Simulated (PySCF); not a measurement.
Gas-phase reaction: 3 SO + C2H5OH + 2 C3H8 ⇌ 3 (CH3)2S + 2 HCOOH

Computed with PySCF and rigid-rotor harmonic-oscillator thermochemistry at 1 bar. S°(298 K) at PBE0/def2-TZVP differs from the NASA 1993 table for C2H5OH (-11 J/mol/K); whether the harmonic model or the table's entry is off was not settled. † marks an energy on the PBE0/def2-TZVP geometry and frequencies. MP2 freezes the core. Open shells (unrestricted): SO (multiplicity 3); the rest are closed-shell singlets. No R ln 2 is added for the mirror-image form of C2H5OH. MP2 isn't extrapolated to the basis-set limit; its ΔH°(298 K) is -478.2 kJ in def2-SVP and -462.3 kJ in def2-TZVPP. The harmonic model lacks anharmonicity and excited electronic states, which grow with temperature; levels with a mode under 35 cm⁻¹ are left out. Internal rotation in C2H5OH, C3H8, (CH3)2S, HCOOH is treated as a harmonic vibration of one conformer, which makes the entropy rough.

ΔH° and ΔS° at 298 K: M06-2X/def2-TZVP† -471 kJ, -126 J/K; MP2/def2-SVP† -478 kJ, -126 J/K; PBE/def2-TZVP† -426 kJ, -126 J/K; PBE0/def2-QZVP† -427 kJ, -126 J/K; r2SCAN/def2-TZVP† -397 kJ, -126 J/K.

Q: With the heat capacities included, give log10 K (1 bar) at 600, 800, 1800, 2000, 2500 K from M06-2X/def2-TZVP†, MP2/def2-SVP†, PBE/def2-TZVP†, PBE0/def2-QZVP†, r2SCAN/def2-TZVP†.

A: 
```json
[
 {"T (K)": "600", "M06-2X/def2-TZVP†": "34.5", "MP2/def2-SVP†": "35.1", "PBE/def2-TZVP†": "30.6", "PBE0/def2-QZVP†": "30.7", "r2SCAN/def2-TZVP†": "28.1"},
 {"T (K)": "800", "M06-2X/def2-TZVP†": "24.3", "MP2/def2-SVP†": "24.8", "PBE/def2-TZVP†": "21.4", "PBE0/def2-QZVP†": "21.5", "r2SCAN/def2-TZVP†": "19.6"},
 {"T (K)": "1800", "M06-2X/def2-TZVP†": "7.6", "MP2/def2-SVP†": "7.8", "PBE/def2-TZVP†": "6.3", "PBE0/def2-QZVP†": "6.3", "r2SCAN/def2-TZVP†": "5.4"},
 {"T (K)": "2000", "M06-2X/def2-TZVP†": "6.2", "MP2/def2-SVP†": "6.4", "PBE/def2-TZVP†": "5.1", "PBE0/def2-QZVP†": "5.1", "r2SCAN/def2-TZVP†": "4.3"},
 {"T (K)": "2500", "M06-2X/def2-TZVP†": "3.8", "MP2/def2-SVP†": "4.0", "PBE/def2-TZVP†": "2.9", "PBE0/def2-QZVP†": "2.9", "r2SCAN/def2-TZVP†": "2.3"}
]
```
